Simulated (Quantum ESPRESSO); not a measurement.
Field gradients of BP from a PBE PAW density (pw.x of a modified build of Quantum ESPRESSO, JTH datasets) with the all-electron reconstruction of Petrilli and co-workers. The input of pw.x:

```
&CONTROL
  calculation = 'scf'
  prefix = 'x'
  pseudo_dir = './pseudo'
  outdir = './out'
  tprnfor = .true.
/
&SYSTEM
  ibrav = 0
  nat = 4
  ntyp = 2
  ecutwfc = 40
  ecutrho = 160
  occupations = 'fixed'
  nbnd = 12
/
&ELECTRONS
  conv_thr = 1e-11
/
ATOMIC_SPECIES
B 10.810 B.GGA_PBE-JTH.UPF
P 30.974 P.GGA_PBE-JTH.UPF
CELL_PARAMETERS angstrom
    3.220203149533     0.000000000000     0.000000000000
   -1.610101574767     2.788777732842     0.000000000000
    0.000000000000     0.000000000000     5.184268600000
ATOMIC_POSITIONS crystal
B      0.666667000000     0.333333000000     0.499117452200
B      0.333333666667     0.666666333333    -0.000882547800
P      0.666667000000     0.333333000000     0.875882547800
P      0.333333666667     0.666666333333     0.375882547800
K_POINTS automatic
8 8 4 0 0 0
```
The cell was made here from a computed Materials Project entry: strained by -2 % along the unique axis and by +1 % across it, atoms relaxed (PBE without dispersion, pw.x of Quantum ESPRESSO, symmetry kept). The parent is BP in P6₃mc; whether this form has been observed was not checked. Stability against distortions was not tested.

Vzz is the sum of three terms, each taken along its main axis: the smooth valence density, the ions (nucleus and frozen core) with the augmentation charges of all other spheres, and the all-electron minus smooth density in the atom's own sphere. The split hangs on the datasets.  Cores are frozen. P had no test against all-electron runs.

```csv
site,smooth valence density,ions and other spheres,own sphere,Vzz (a.u.)
"P (atoms 3, 4)",-0.006,0.007,___,___
```

Problem. Fill in the missing entries.

Solution. 
- P (atoms 3, 4), own sphere: -0.025
- P (atoms 3, 4), Vzz (a.u.): -0.024
